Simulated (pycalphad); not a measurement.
Computed with pycalphad from the COST 507 light-alloy database (1999), at 1 atm. These are 1990s assessments: newer ones move some temperatures and phases. Not assessed as a whole: an extrapolation from subsystems, which can miss ternary compounds. Phase fractions are per mole of atoms.

Give the equilibrium state of Mg-0.5571Li-7.833Al-15.3Cu (wt.%) at 625 K.

HCP_A3, fraction 0.803, with 0.77 Li, 1.5 Al, <0.01 Cu wt.%; LAVES_C36, fraction 0.197, with no Li, 24.1 Al, 54.6 Cu wt.%.

Give the equilibrium state of Mg-0.5571Li-7.833Al-15.3Cu (wt.%) at 775 K.

HCP_A3, fraction 0.825, with 0.75 Li, 3.4 Al, 0.02 Cu wt.%; LAVES_C15, fraction 0.175, with no Li, 20.4 Al, 59.0 Cu wt.%.

Database names, with the compositions (at.%) that they take in these runs: LAVES_C15: Cu 36 Mg 33 Al 29; LAVES_C36: Al 33-36 Mg 33 Cu 31-33. HCP_A3 is hcp. An entry "none" or "no" means that the model of the phase leaves that element out.
